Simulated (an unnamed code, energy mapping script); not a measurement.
# Spin model of CsEuO2 from collinear orders, part 2 of 2

Aim: the exchange couplings of CsEuO2 from the energies of a few collinear orders, and the ordering temperature that they give.

PBE with U = 6 eV on Eu f, ortho-atomic projectors; plane waves, U on orthogonalised atomic orbitals unless named otherwise, collinear spin, no spin–orbit coupling.

So far. Step 6 (Order 3: parallel, cell B of 12 atoms): The run ends ferromagnetic. For each magnetic atom its energy differs from the parallel run of the first cell by -0.02 meV, an error that one common reference would have brought in. Step 7 (Run 4 (uncompensated ++−; cell B, 12 atoms)): The run ends ferrimagnetic, 1.09 meV a magnetic atom above the parallel order of its cell.

### 8. Order 5: parallel, cell C of 8 atoms

input.yaml

```yaml
crystal:
  lattice:
    - [1.822830289, -3.157234673, 6.6e-08]
    - [3.645660578, 0.0, 0.0]
    - [1.822830289, -1.052411269, 13.792120058]
  atoms:
    - { symbol: Cs, position: [0.0, 0.0, 0.0] }
    - { symbol: Cs, position: [0.5, 0.5, 0.5] }
    - { symbol: Eu, position: [0.75, 0.75, 0.75], spin: 7.0 }
    - { symbol: Eu, position: [0.25, 0.25, 0.25], spin: 7.0 }
    - { symbol: O, position: [0.888914096, 0.888914096, 0.333257714] }
    - { symbol: O, position: [0.388914096, 0.388914096, 0.833257714] }
    - { symbol: O, position: [0.611085904, 0.611085904, 0.166742286] }
    - { symbol: O, position: [0.111085904, 0.111085904, 0.666742286] }
magnetization:
  spin_polarized: true
kpoints:
  mp_grid: { grid: [8, 8, 8] }
hamiltonian:
  xc: pbe
  hubbard:
    sites:
      - { species: Eu, l: f, u_eff: 6.0 }
      - { site: 2, l: f, u_eff: 6.0, starting_ns: [{ spin: up, occupation_matrix: eu2_major }, { spin: down, occupation_matrix: eu2_minor }] }
      - { site: 3, l: f, u_eff: 6.0, starting_ns: [{ spin: up, occupation_matrix: eu2_major }, { spin: down, occupation_matrix: eu2_minor }] }
    projectors: ortho-atomic
    occupation_matrices:
      eu2_major:
        matrix:
          - [0.556, 0.0, 0.0, 0.0, 0.0, 0.0, -0.451]
          - [0.0, 0.999, 0.0, 0.0, 0.0, 0.0, 0.0]
          - [0.0, 0.0, 0.999, 0.0, 0.0, 0.0, 0.0]
          - [0.0, 0.0, 0.0, 0.999, 0.0, 0.0, 0.0]
          - [0.0, 0.0, 0.0, 0.0, 0.999, 0.0, 0.0]
          - [0.0, 0.0, 0.0, 0.0, 0.0, 0.999, 0.0]
          - [-0.451, 0.0, 0.0, 0.0, 0.0, 0.0, 0.539]
      eu2_minor:
        matrix:
          - [0.009, 0.0, 0.0, 0.0, 0.0, 0.0, 0.011]
          - [0.0, 0.005, 0.0, 0.0, -0.002, 0.0, 0.0]
          - [0.0, 0.0, 0.005, -0.002, 0.0, 0.0, 0.0]
          - [0.0, 0.0, -0.002, 0.011, 0.0, 0.0, 0.0]
          - [0.0, -0.002, 0.0, 0.0, 0.011, 0.0, 0.0]
          - [0.0, 0.0, 0.0, 0.0, 0.0, 0.006, 0.0]
          - [0.011, 0.0, 0.0, 0.0, 0.0, 0.0, 0.015]
scf:
  occupations: { method: fermi_dirac, width: 0.05 }
output:
  eigenvalues: true
```

On the command line:

```bash
$ dft run input.yaml --threads 4 --pin off --max-ram 8192MiB --backend cpu --events-out ev --progress --plain --runs-dir out
```

Elapsed: 52 s, on 4 threads of Arm Neoverse V2, shared host; peak memory 1.2 GiB.

The run ends ferromagnetic. For each magnetic atom its energy differs from the parallel run of the first cell by -0.04 meV, an error that one common reference would have brought in.

### 9. Compensated +− start in cell C (8 atoms)

This order reverses 0 of the 6 neighbours at 3.65 Å, 0 of the 6 neighbours at 6.31 Å and 6 of the 6 neighbours at 7.21 Å, counted for an average magnetic atom.

input.yaml, as its differences from that of step 8:

```diff
@@ -9,3 +9,3 @@
     - { symbol: Eu, position: [0.75, 0.75, 0.75], spin: 7.0 }
-    - { symbol: Eu, position: [0.25, 0.25, 0.25], spin: 7.0 }
+    - { symbol: Eu, position: [0.25, 0.25, 0.25], spin: -7.0 }
     - { symbol: O, position: [0.888914096, 0.888914096, 0.333257714] }
@@ -24,3 +24,3 @@
       - { site: 2, l: f, u_eff: 6.0, starting_ns: [{ spin: up, occupation_matrix: eu2_major }, { spin: down, occupation_matrix: eu2_minor }] }
-      - { site: 3, l: f, u_eff: 6.0, starting_ns: [{ spin: up, occupation_matrix: eu2_major }, { spin: down, occupation_matrix: eu2_minor }] }
+      - { site: 3, l: f, u_eff: 6.0, starting_ns: [{ spin: up, occupation_matrix: eu2_minor }, { spin: down, occupation_matrix: eu2_major }] }
     projectors: ortho-atomic
```

Wall time 45 s (4 threads); peak memory 1.3 GiB.

The run ends antiferromagnetic, 0.00 meV a magnetic atom below the parallel order of its cell.

### 10. Run 7 (parallel; cell D, 8 atoms)

The parallel order again, as the reference for this cell.

This run holds the same structure in another cell (b 3.646 → 6.314 Å, c 13.952 → 7.210 Å, α 82.5 → 107.0°, β 82.5 → 90.0°, γ 60.0 → 90.0°).

input.yaml

```yaml
crystal:
  lattice:
    - [-1.822830289, 3.157234673, -6.6e-08]
    - [-5.468490867, -3.157234673, 6.6e-08]
    - [1.822830289, 1.052411702, 6.896059996]
  atoms:
    - { symbol: Cs, position: [0.5, 0.5, 0.0] }
    - { symbol: Cs, position: [0.0, 0.0, 0.0] }
    - { symbol: Eu, position: [0.5, 0.0, 0.5], spin: 7.0 }
    - { symbol: Eu, position: [0.0, 0.5, 0.5], spin: 7.0 }
    - { symbol: O, position: [0.5, 0.722171809, 0.666515427] }
    - { symbol: O, position: [0.0, 0.222171809, 0.666515427] }
    - { symbol: O, position: [0.5, 0.277828191, 0.333484573] }
    - { symbol: O, position: [0.0, 0.777828191, 0.333484573] }
magnetization:
  spin_polarized: true
kpoints:
  mp_grid: { grid: [7, 5, 4] }
hamiltonian:
  xc: pbe
  hubbard:
    sites:
      - { species: Eu, l: f, u_eff: 6.0 }
      - { site: 2, l: f, u_eff: 6.0, starting_ns: [{ spin: up, occupation_matrix: eu2_major }, { spin: down, occupation_matrix: eu2_minor }] }
      - { site: 3, l: f, u_eff: 6.0, starting_ns: [{ spin: up, occupation_matrix: eu2_major }, { spin: down, occupation_matrix: eu2_minor }] }
    projectors: ortho-atomic
    occupation_matrices:
      eu2_major:
        matrix:
          - [0.556, 0.0, 0.0, 0.0, 0.0, 0.0, -0.451]
          - [0.0, 0.999, 0.0, 0.0, 0.0, 0.0, 0.0]
          - [0.0, 0.0, 0.999, 0.0, 0.0, 0.0, 0.0]
          - [0.0, 0.0, 0.0, 0.999, 0.0, 0.0, 0.0]
          - [0.0, 0.0, 0.0, 0.0, 0.999, 0.0, 0.0]
          - [0.0, 0.0, 0.0, 0.0, 0.0, 0.999, 0.0]
          - [-0.451, 0.0, 0.0, 0.0, 0.0, 0.0, 0.539]
      eu2_minor:
        matrix:
          - [0.009, 0.0, 0.0, 0.0, 0.0, 0.0, 0.011]
          - [0.0, 0.005, 0.0, 0.0, -0.002, 0.0, 0.0]
          - [0.0, 0.0, 0.005, -0.002, 0.0, 0.0, 0.0]
          - [0.0, 0.0, -0.002, 0.011, 0.0, 0.0, 0.0]
          - [0.0, -0.002, 0.0, 0.0, 0.011, 0.0, 0.0]
          - [0.0, 0.0, 0.0, 0.0, 0.0, 0.006, 0.0]
          - [0.011, 0.0, 0.0, 0.0, 0.0, 0.0, 0.015]
scf:
  occupations: { method: fermi_dirac, width: 0.05 }
output:
  eigenvalues: true
```

Wall time 33 s (4 threads); peak memory 1 GiB.

The run ends ferromagnetic. For each magnetic atom its energy differs from the parallel run of the first cell by -0.04 meV, an error that one common reference would have brought in.

### 11. Compensated +− start in cell D (8 atoms)

This order reverses 4 of the 6 neighbours at 3.65 Å, 4 of the 6 neighbours at 6.31 Å and 4 of the 6 neighbours at 7.21 Å, counted for an average magnetic atom.

input.yaml, as its differences from that of step 10:

```diff
@@ -9,3 +9,3 @@
     - { symbol: Eu, position: [0.5, 0.0, 0.5], spin: 7.0 }
-    - { symbol: Eu, position: [0.0, 0.5, 0.5], spin: 7.0 }
+    - { symbol: Eu, position: [0.0, 0.5, 0.5], spin: -7.0 }
     - { symbol: O, position: [0.5, 0.722171809, 0.666515427] }
@@ -24,3 +24,3 @@
       - { site: 2, l: f, u_eff: 6.0, starting_ns: [{ spin: up, occupation_matrix: eu2_major }, { spin: down, occupation_matrix: eu2_minor }] }
-      - { site: 3, l: f, u_eff: 6.0, starting_ns: [{ spin: up, occupation_matrix: eu2_major }, { spin: down, occupation_matrix: eu2_minor }] }
+      - { site: 3, l: f, u_eff: 6.0, starting_ns: [{ spin: up, occupation_matrix: eu2_minor }, { spin: down, occupation_matrix: eu2_major }] }
     projectors: ortho-atomic
```

Run time: 33 s. Hardware: 4 threads; peak memory 1 GiB.

The run ends antiferromagnetic, 1.65 meV a magnetic atom above the parallel order of its cell.

### 12. Order 9: parallel, cell E of 12 atoms

input.yaml

```yaml
crystal:
  lattice:
    - [-3.645660578, 0.0, 0.0]
    - [0.0, -4.209646375, -6.89605993]
    - [1.822830289, -5.262057644, 6.896060128]
  atoms:
    - { symbol: Cs, position: [0.333333333, 0.666666667, 0.666666667] }
    - { symbol: Cs, position: [0.666666667, 0.333333333, 0.333333333] }
    - { symbol: Cs, position: [0.0, 0.0, 0.0] }
    - { symbol: Eu, position: [0.666666667, 0.833333333, 0.333333333], spin: 7.0 }
    - { symbol: Eu, position: [0.0, 0.5, 0.0], spin: 7.0 }
    - { symbol: Eu, position: [0.333333333, 0.166666667, 0.666666667], spin: 7.0 }
    - { symbol: O, position: [0.481447873, 0.296380318, 0.962895745] }
    - { symbol: O, position: [0.814781206, 0.963046985, 0.629562412] }
    - { symbol: O, position: [0.148114539, 0.629713652, 0.296229079] }
    - { symbol: O, position: [0.851885461, 0.370286348, 0.703770921] }
    - { symbol: O, position: [0.185218794, 0.036953015, 0.370437588] }
    - { symbol: O, position: [0.518552127, 0.703619682, 0.037104255] }
magnetization:
  spin_polarized: true
kpoints:
  mp_grid: { grid: [7, 4, 7] }
hamiltonian:
  xc: pbe
  hubbard:
    sites:
      - { species: Eu, l: f, u_eff: 6.0 }
      - { site: 3, l: f, u_eff: 6.0, starting_ns: [{ spin: up, occupation_matrix: eu2_major }, { spin: down, occupation_matrix: eu2_minor }] }
      - { site: 4, l: f, u_eff: 6.0, starting_ns: [{ spin: up, occupation_matrix: eu2_major }, { spin: down, occupation_matrix: eu2_minor }] }
      - { site: 5, l: f, u_eff: 6.0, starting_ns: [{ spin: up, occupation_matrix: eu2_major }, { spin: down, occupation_matrix: eu2_minor }] }
    projectors: ortho-atomic
    occupation_matrices:
      eu2_major:
        matrix:
          - [0.556, 0.0, 0.0, 0.0, 0.0, 0.0, -0.451]
          - [0.0, 0.999, 0.0, 0.0, 0.0, 0.0, 0.0]
          - [0.0, 0.0, 0.999, 0.0, 0.0, 0.0, 0.0]
          - [0.0, 0.0, 0.0, 0.999, 0.0, 0.0, 0.0]
          - [0.0, 0.0, 0.0, 0.0, 0.999, 0.0, 0.0]
          - [0.0, 0.0, 0.0, 0.0, 0.0, 0.999, 0.0]
          - [-0.451, 0.0, 0.0, 0.0, 0.0, 0.0, 0.539]
      eu2_minor:
        matrix:
          - [0.009, 0.0, 0.0, 0.0, 0.0, 0.0, 0.011]
          - [0.0, 0.005, 0.0, 0.0, -0.002, 0.0, 0.0]
          - [0.0, 0.0, 0.005, -0.002, 0.0, 0.0, 0.0]
          - [0.0, 0.0, -0.002, 0.011, 0.0, 0.0, 0.0]
          - [0.0, -0.002, 0.0, 0.0, 0.011, 0.0, 0.0]
          - [0.0, 0.0, 0.0, 0.0, 0.0, 0.006, 0.0]
          - [0.011, 0.0, 0.0, 0.0, 0.0, 0.0, 0.015]
scf:
  occupations: { method: fermi_dirac, width: 0.05 }
output:
  eigenvalues: true
```

Run time: 2.2 min. Hardware: 4 threads; peak memory 2.2 GiB; 7.7 min of CPU time.

The run ends ferromagnetic. For each magnetic atom its energy differs from the parallel run of the first cell by -0.01 meV, an error that one common reference would have brought in.

### 13. Order 10: uncompensated ++−, cell E of 12 atoms

This order reverses 2.67 of the 6 neighbours at 3.65 Å, 4 of the 6 neighbours at 6.31 Å and 4 of the 6 neighbours at 7.21 Å, counted for an average magnetic atom.

input.yaml, as its differences from that of step 12:

```diff
@@ -11,3 +11,3 @@
     - { symbol: Eu, position: [0.0, 0.5, 0.0], spin: 7.0 }
-    - { symbol: Eu, position: [0.333333333, 0.166666667, 0.666666667], spin: 7.0 }
+    - { symbol: Eu, position: [0.333333333, 0.166666667, 0.666666667], spin: -7.0 }
     - { symbol: O, position: [0.481447873, 0.296380318, 0.962895745] }
@@ -29,3 +29,3 @@
       - { site: 4, l: f, u_eff: 6.0, starting_ns: [{ spin: up, occupation_matrix: eu2_major }, { spin: down, occupation_matrix: eu2_minor }] }
-      - { site: 5, l: f, u_eff: 6.0, starting_ns: [{ spin: up, occupation_matrix: eu2_major }, { spin: down, occupation_matrix: eu2_minor }] }
+      - { site: 5, l: f, u_eff: 6.0, starting_ns: [{ spin: up, occupation_matrix: eu2_minor }, { spin: down, occupation_matrix: eu2_major }] }
     projectors: ortho-atomic
```

Wall time 1.7 min (4 threads); peak memory 2.2 GiB; 6.7 min of CPU time.

The run ends ferrimagnetic, 1.08 meV a magnetic atom above the parallel order of its cell.

### 14. From energies to couplings

Each energy difference is a sum of couplings weighted by the pairs that the order reverses. A few near shells are fitted to the differences by least squares. Energies are those extrapolated to zero occupation width, not the free energies F.

The orders that converged (zero: parallel moments in the same cell):

```tsv
order	atoms	energy (meV a magnetic atom)	moments (μB)	moments kept as typed	opposed neighbours at 3.65, 6.31, 7.21 Å
parallel in cell A	8	0.00	5.94	yes	0, 0, 0
compensated +− in cell A	8	1.60	5.93	yes	4, 4, 2
parallel in cell B	12	0.00	5.94	yes	0, 0, 0
uncompensated ++− in cell B	12	1.09	5.93	yes	2.67, 4, 2.67
parallel in cell C	8	0.00	5.94	yes	0, 0, 0
compensated +− in cell C	8	0.00	5.94	yes	0, 0, 6
parallel in cell D	8	0.00	5.94	yes	0, 0, 0
compensated +− in cell D	8	1.65	5.93	yes	4, 4, 4
parallel in cell E	12	0.00	5.94	yes	0, 0, 0
uncompensated ++− in cell E	12	1.08	5.93	yes	2.67, 4, 4
```

The Heisenberg fit (each pair counts twice, positive J is ferromagnetic):

```tsv
pair	distance (Å)	neighbours	J (meV)
Eu–Eu	3.65	6	0.207
Eu–Eu	6.31	6	-0.00337
Eu–Eu	7.21	6	0.00294
Eu–Eu	8.08	6	-0.00323
```

These orders cannot tell some unfitted shells from fitted ones: the value at 3.65 Å holds J(3.65) − 2 J(7.29) and the value at 6.31 Å holds J(6.31) + 2 J(7.29); other unfitted shells add to the values wholly or in part. No temperature is drawn.

Adding the shell at 8.86 Å gives 0.21, -0.0031, 0.0023, -0.0032 and 3.4e-4 meV, an exact solve that tests nothing.

The script's first fit left out a shell that the energies need; these couplings were computed anew from the same energies.

### 15. Outcome

- lowest order tried: compensated +− in cell C
- largest fitted value (a combination of shells), Eu–Eu at 3.65 Å: 0.207 meV

What this shows: Of the orders tried, CsEuO2 prefers the order “compensated +− in cell C” under PBE+U (6 eV), with 0 of 6 neighbours at 3.65 Å, 0 of 6 neighbours at 6.31 Å and 6 of 6 neighbours at 7.21 Å opposed. The margin is only 0.00 meV a magnetic atom, within reach of the numerical errors of such runs. The largest fitted value is 0.21 meV, at 3.65 Å. It is a combination of shells that these orders cannot split, so neither its size nor its sign can be laid on that pair alone. The orders also reverse pairs at 7.29 and 8.86 Å, which are not fitted, so the fitted values hold their part too. With 5 differences for 4 couplings the fit misses by 0.0026 meV at most, a small part of the spread. Moments change by under 0.1 % against the parallel run of the same cell, so their size stays put. With a near shell that the orders cannot separate, no temperature is given. A spin of about 6 μB marks Eu³⁺ (4f⁶), whose orbital moment cancels the spin once spin–orbit coupling acts (J = 0), so a spin-only order is wrong in kind for the real crystal.

[Logs and program files are shortened in this print: banners, set-up blocks, solver, clock and traceback lines can be left out without a mark of their own.]

[Logs are printed without paths, hosts, clocks, repeated set-up lines and the standing remarks that a program may print on its own settings, such as how far it seeks lower states.]

[Hosts, paths, dates, database ids (printed as entryN), source tags and the programs' standing remarks are cut or masked in the printed files.]

[Where a cell is said to come from a database of computed structures, the database is the Materials Project.]
